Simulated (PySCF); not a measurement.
Gas-phase reaction: AgF + Cl ⇌ AgCl + F

Computed with PySCF and rigid-rotor harmonic-oscillator thermochemistry at 1 bar. † marks an energy on the PBE0/def2-TZVP geometry and frequencies. MP2 and CCSD(T) freeze the core. Open shells (unrestricted): Cl (multiplicity 2), F (multiplicity 2); the rest are closed-shell singlets. Spin-orbit splitting is ignored; it lowers the true energy and changes the entropy of Cl, F. B3LYP is the form with VWN-RPA correlation. Ag: scalar-relativistic def2 core potential, no spin-orbit coupling. MP2 isn't extrapolated to the basis-set limit. CCSD(T) isn't extrapolated to the basis-set limit. Warning, large T1 diagnostic: AgF (CCSD(T)/def2-SVP†).

```csv
level,"ΔH°(298 K), kJ"
B3LYP/def2-TZVP†,[?]
BLYP/def2-TZVP†,50
CCSD(T)/def2-SVP†,[?]
M06-2X/def2-TZVP†,13
MP2/def2-SVP†,23
MP2/def2-TZVPP†,28
PBE/def2-TZVP†,37
PBE0/def2-SVP†,4
r2SCAN/def2-TZVP†,[?]
LDA/def2-TZVP†,[?]
ωB97X-V/def2-TZVP†,20
```

Task: What belongs in the gaps?

Result: 
- B3LYP/def2-TZVP†, ΔH°(298 K), kJ: 29
- CCSD(T)/def2-SVP†, ΔH°(298 K), kJ: 13
- r2SCAN/def2-TZVP†, ΔH°(298 K), kJ: 17
- LDA/def2-TZVP†, ΔH°(298 K), kJ: 51
